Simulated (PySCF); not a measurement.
Gas-phase reaction: H2Se + 2 C3H4 (allene) ⇌ Se(CH3)2 + 2 C2H2 (acetylene)

Method: PySCF energies plus ideal-gas RRHO corrections (1 bar). † marks an energy on the PBE0/def2-TZVP geometry and frequencies; other levels use their own. MP2 freezes the core. All species are closed-shell singlets. Se: all electrons, no relativistic terms. MP2 isn't extrapolated to the basis-set limit.

MP2/def2-SVP† gives ΔH°(298 K) = 51 kJ.

### Question
What do ωB97X-V/def2-TZVP†, PBE/def2-SVP, M06-2X/def2-TZVP† give?

### Answer
ωB97X-V/def2-TZVP†: 73 kJ; PBE/def2-SVP: 127 kJ; M06-2X/def2-TZVP†: 63 kJ. For scale, ΔH°(298 K) is 51 kJ at this level, 73 kJ at ωB97M-V/def2-TZVP†, and runs from 23 to 128 kJ over the 20 levels computed.
